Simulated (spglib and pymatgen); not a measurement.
This cell was written in a non-standard basis with a shifted origin.

```
CELL_PARAMETERS angstrom
     -9.24929     7.22347     0.00000
      5.55880     7.22347     8.20685
      0.00000     7.22347     0.00000
ATOMIC_POSITIONS crystal
  Cl 0.05276 0.81817 0.87806
  Cl 0.24956 0.44937 0.06686
  Cl 0.65506 0.83007 0.27026
  Cl 0.64726 0.43747 0.67466
  Cl 0.14726 0.93747 0.17066
  Cl 0.74956 0.94937 0.55006
  Cl 0.15506 0.33007 0.77426
  Cl 0.55276 0.31817 0.39486
  H  0.34716 0.72817 0.15186
  H  0.58666 0.11897 0.85106
  H  0.34556 0.67177 0.53136
  H  0.93646 0.42857 0.64106
  H  0.21566 0.64857 0.19246
  H  0.86586 0.33897 0.30126
  H  0.45676 0.09577 0.49616
  H  0.84556 0.17177 0.44876
  H  0.45516 0.03937 0.23266
  H  0.43646 0.92857 0.64366
  H  0.08666 0.61897 0.75246
  H  0.95676 0.59577 0.41356
  H  0.84716 0.22817 0.71226
  H  0.36586 0.83897 0.30386
  H  0.95516 0.53937 0.79306
  H  0.71566 0.14857 0.09386
  O  0.99116 0.54147 0.52046
  O  0.31116 0.72607 0.42446
  O  0.81116 0.22607 0.51586
  O  0.95846 0.54757 0.92056
  O  0.45846 0.04757 0.08216
  O  0.49116 0.04147 0.42906
  O  0.84386 0.21997 0.86276
  O  0.34386 0.71997 0.02436
  Sn 0.30586 0.16837 0.02796
  Sn 0.99646 0.09917 0.91696
  Sn 0.49646 0.59917 0.90656
  Sn 0.80586 0.66837 0.03836
```

Task: Determine the space group and list the independent atoms.

Result: Monoclinic, point group 2/m, Pearson symbol mP36; the primitive cell holds 36 atoms. Sites, in one of the equivalent choices of origin:

Space group P2₁/c (No. 14); a = 9.249 Å, b = 7.223 Å, c = 8.998 Å, α = 90.00°, β = 114.21°, γ = 90.00°

```tsv
atom	site	symmetry	x	y	z
Sn	4e	1	0.3799	0.7552	0.0346
H	4e	1	0.8984	0.4698	0.0944
H	4e	1	0.9503	0.2993	0.0148
H	4e	1	0.0095	0.2513	0.2948
H	4e	1	0.1564	0.2913	0.4620
Cl	4e	1	0.2828	0.9916	0.1844
Cl	4e	1	0.3076	0.4980	0.3037
O	4e	1	0.8935	0.3308	0.0862
O	4e	1	0.0677	0.2043	0.4077
```

The structure is the DFT-relaxed one (GGA, GGA+U or r2SCAN) of Materials Project entry mp-721686. (spglib and pymatgen; tolerance 0.01 Å.)
